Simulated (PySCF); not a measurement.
Mg(SeH)(OSiH3) (H4MgOSeSi), SMILES [Mg]([O][SiH3])[SeH]. Atoms are numbered in the order given.

```xyz
8

Mg     0.0887    -0.0805    -0.0808
Se    -1.4214     1.3652     1.1462
H     -1.2421     0.5231     2.3492
O      1.2060    -1.1411    -1.0057
Si     2.2263    -2.1108    -1.8510
H      1.4732    -3.0169    -2.7749
H      3.0396    -2.9715    -0.9347
H      3.1774    -1.3054    -2.6806
```

Geometry: B3LYP-D3(BJ)/def2-SVP. The structure was generated by enumeration; whether it is a known compound was not checked. Other conformers were not sampled.

These are C-PCM-M06-2X/def2-SVP in PySCF values and carry that method's errors.

The values are the electrostatic part of the solvation free energy, E(continuum) − E(gas) at the gas-phase geometry, in a cavity of scaled van der Waals radii (PySCF's table); cavitation and dispersion terms are not included. A continuum can't describe solvent molecules that bind to the metal. In vacuum the orbital gap is 7.02 eV. The dipole moment in vacuum is 0.73 D.

Computed values in water (ε = 78.36), dichloromethane (ε = 8.93), methanol (ε = 32.61):
```csv
solvent,ε,ΔG(elec) (kcal/mol),dipole (D),gap (eV)
water,78.36,-12.7,0.90,7.57
dichloromethane,8.93,-11.2,0.84,7.51
methanol,32.61,-12.4,0.89,7.56
```
